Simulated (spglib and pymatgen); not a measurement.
# CuSiO$_{3}$ in Pmma

Space group Pmma (No. 51); a = 8.9581 Å, b = 2.8603 Å, c = 4.9182 Å, α = 90.00°, β = 90.00°, γ = 90.00°

| atom | site | symmetry | x | y | z |
|---|---|---|---|---|---|
| Si | 2f | mm2 | 0.2500 | 0.5000 | 0.1221 |
| Cu | 2c | .2/m. | 0.0000 | 0.0000 | 0.5000 |
| O | 4j | .m. | 0.0972 | 0.5000 | 0.3043 |
| O | 2e | mm2 | 0.7500 | 0.0000 | 0.0548 |

Q: Decompose the zone-centre vibrations into irreducible representations and say which are IR or Raman active.

A: Point group mmm, 10 atoms in the primitive cell, 30 modes. Γ = 4Ag + B1g + 4B2g + 3B3g + 2Au + 6B1u + 4B2u + 6B3u. Acoustic: B1u + B2u + B3u. IR active: 5B1u + 3B2u + 5B3u. Raman active: 4Ag + B1g + 4B2g + 3B3g. Silent: 2Au. (Labels as in phonopy's character tables, standard setting.)

Coordinates from mp-16053 of the Materials Project (computed, not measured). By spglib and pymatgen, symprec 0.01 Å.
